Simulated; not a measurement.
# How far to go with the k-point mesh: Cs2MgH4 (I4mm, 7 atoms in the cell)

```
CELL_PARAMETERS angstrom
     -2.15632     2.15632     7.44009
      2.15632    -2.15632     7.44009
      2.15632     2.15632    -7.44009
ATOMIC_POSITIONS crystal
  Cs 0.64968 0.64968 0.00000
  Cs 0.35368 0.35368 0.00000
  Mg 0.00000 0.00000 0.00000
  H  0.50000 0.00000 0.50000
  H  0.00000 0.50000 0.50000
  H  0.86915 0.86915 0.00000
  H  0.13085 0.13085 0.00000
```

Method of the run: PBEsol, default PAW files made with PBE (plane waves).

Base settings: basis.ecutwfc = 420 eV; kpoints.mp_grid.grid = 8 8 8; hamiltonian.xc = pbesol; hamiltonian.pseudopotentials = {kind: paw} (the program's default PAW files); scf.occupations.method = fixed.

The second cell is the first with its lattice scaled by 0.98.

Only quantities that move along the ladder and can be compared are tabulated.

The count of work is k-points × plane waves × bands × iterations; it is no time. Core times come from one kind of shared machine, to one figure; runs under 30 s give none.

The starting cell comes from a database of computed structures (which also holds hypothetical and non-ambient phases and stackings), without a prior relaxation at this level. Its lattice was rescaled by up to half a per cent. One atom was moved a little off its site on purpose. The program's pressure includes its estimate of the finite-basis (Pulay) stress.

```csv
kpoints.mp_grid.grid,free energy less the last step's (meV/atom),energy of the compressed cell less the first (meV/atom),pressure (GPa),largest difference of a force vector from the last step's (eV/Å),gap on the mesh (eV),count of work / last,core time / last (rough)
2 2 2,6.31,-2.30,-0.97,0.068,3.217,0.0043,–
3 3 3,-2.44,-4.64,-1.25,0.002,3.117,0.0064,–
4 4 4,-0.03,-4.19,-1.19,0.003,2.883,0.014,–
5 5 5,0.02,-4.20,-1.19,0.000,2.875,0.019,–
6 6 6,0.00,-4.20,-1.19,0.000,3.005,0.032,–
7 7 7,0.00,-4.21,-1.19,0.000,2.904,0.043,–
8 8 8,0.00,-4.21,-1.19,0.000,2.837,0.063,–
9 9 9,0.00,-4.21,-1.19,0.000,2.845,0.080,–
10 10 10,0.00,-4.21,-1.19,0.000,2.875,0.11,0.1
11 11 11,0.00,-4.20,-1.19,0.000,2.856,0.13,0.1
13 13 13,0.00,-4.20,-1.19,0.000,2.829,0.21,0.2
14 14 14,0.00,-4.21,-1.19,0.000,2.846,0.26,0.2
15 15 15,0.00,-4.20,-1.19,0.000,2.848,0.31,0.3
17 17 17,0.00,-4.20,-1.19,0.000,2.824,0.43,0.5
19 19 19,0.00,-4.20,-1.19,0.000,2.842,0.59,0.6
21 21 21,0.00,-4.20,-1.19,0.000,2.823,0.78,0.8
23 23 23,0.00,-4.20,-1.19,0.000,2.839,1.0,1
```

Coarsest kpoints.mp_grid.grid that holds the energy of the compressed cell less the first within 0.2 meV/atom of the last step, with all finer ones: 4 4 4, at 0.014 of the last step's count of work; the step before is off by 0.43 meV/atom.

Coarsest kpoints.mp_grid.grid that holds the forces within 0.01 eV/Å of the last step, with all finer ones: 3 3 3, at 0.0064 of the last step's count of work; the step before is off by 0.068 eV/Å.

The energy difference between the two cells stays within 1 meV/atom of the last step's from 3 3 3 on, the total only from 4 4 4 on: much of the error is common to both cells and cancels.

The gap on the mesh jumps up and down from mesh to mesh; it is no smooth measure of convergence.

Keys are those of the program.
